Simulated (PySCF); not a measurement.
Gas-phase reaction: 2 H3SiPH2 + N2 → 2 PH2 + N2H2 + 2 SiH2

Method: PySCF energies plus ideal-gas RRHO corrections (1 bar). † marks an energy on the PBE0/def2-TZVP geometry and frequencies. CCSD(T) freezes the core. Open shells (unrestricted): PH2 (multiplicity 2); the rest are closed-shell singlets. B3LYP is the form with VWN-RPA correlation. PH2: computed as isolated molecules; such fragments, hydroxides, amides, oligomers or adducts are transient or little studied in the gas. CCSD(T) isn't extrapolated to the basis-set limit; its ΔH°(298 K) is 890.8 kJ in def2-SVP and 922.2 kJ in def2-TZVPP. The harmonic model lacks anharmonicity and excited electronic states, which grow with temperature; levels with a mode under 35 cm⁻¹ are left out. Internal rotation in H3SiPH2 is treated as a harmonic vibration of one conformer, which makes the entropy rough.

ΔH° and ΔS° at 298 K: B3LYP/def2-TZVP† 889 kJ, 307 J/K; BLYP/def2-TZVP† 863 kJ, 307 J/K; CCSD(T)/def2-SVP† 891 kJ, 307 J/K.

### Question
With the heat capacities included, give log10 K (1 bar) at 500, 600, 1600, 1800, 2500 K from B3LYP/def2-TZVP†, BLYP/def2-TZVP†, CCSD(T)/def2-SVP†.

### Answer
| T (K) | B3LYP/def2-TZVP† | BLYP/def2-TZVP† | CCSD(T)/def2-SVP† |
|---|---|---|---|
| 500 | -76.9 | -74.2 | -77.1 |
| 600 | -61.5 | -59.2 | -61.6 |
| 1600 | -14.0 | -13.2 | -14.1 |
| 1800 | -10.9 | -10.2 | -11.0 |
| 2500 | -4.2 | -3.7 | -4.2 |
